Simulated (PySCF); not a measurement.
Gas-phase reaction: 4 HCOOH + C3H4 (propyne) ⇌ CO2 + 6 HCHO (formaldehyde)

Computed with PySCF (xtb for GFN2) and rigid-rotor harmonic-oscillator thermochemistry at 1 bar. The comparison is the NASA 1993 polynomial table, which mixes measured and estimated data. † marks an energy on the PBE0/def2-TZVP geometry and frequencies; other levels use their own. 6-31G* has spherical d functions here. All species are closed-shell singlets. B3LYP is the form with VWN-RPA correlation. The harmonic model lacks anharmonicity and excited electronic states, which grow with temperature; levels with a mode under 35 cm⁻¹ are left out. Internal rotation in HCOOH is treated as a harmonic vibration of one conformer, which makes the entropy rough.

log10 K (1 bar standard state):

```json
[
 {"T (K)": "500", "table": "-15.1", "B3LYP/6-31G*": "-6.4", "GFN2-xTB": "-23.7", "PBE/def2-TZVP†": "-14.2", "PBE0/def2-SVP†": "-18.3", "PBE0/def2-TZVP": "-16.5"},
 {"T (K)": "600", "table": "-10.2", "B3LYP/6-31G*": "-2.9", "GFN2-xTB": "-17.4", "PBE/def2-TZVP†": "-9.4", "PBE0/def2-SVP†": "-12.8", "PBE0/def2-TZVP": "-11.3"},
 {"T (K)": "1000", "table": "-0.7", "B3LYP/6-31G*": "3.9", "GFN2-xTB": "-4.8", "PBE/def2-TZVP†": "0.1", "PBE0/def2-SVP†": "-2.0", "PBE0/def2-TZVP": "-1.1"},
 {"T (K)": "1400", "table": "3.1", "B3LYP/6-31G*": "6.7", "GFN2-xTB": "0.5", "PBE/def2-TZVP†": "4.0", "PBE0/def2-SVP†": "2.5", "PBE0/def2-TZVP": "3.2"},
 {"T (K)": "1600", "table": "4.2", "B3LYP/6-31G*": "7.6", "GFN2-xTB": "2.1", "PBE/def2-TZVP†": "5.2", "PBE0/def2-SVP†": "3.9", "PBE0/def2-TZVP": "4.4"}
]
```
Ten kJ in ΔG° is worth 1.04 decades in K at 500 K and 0.33 at 1600 K.
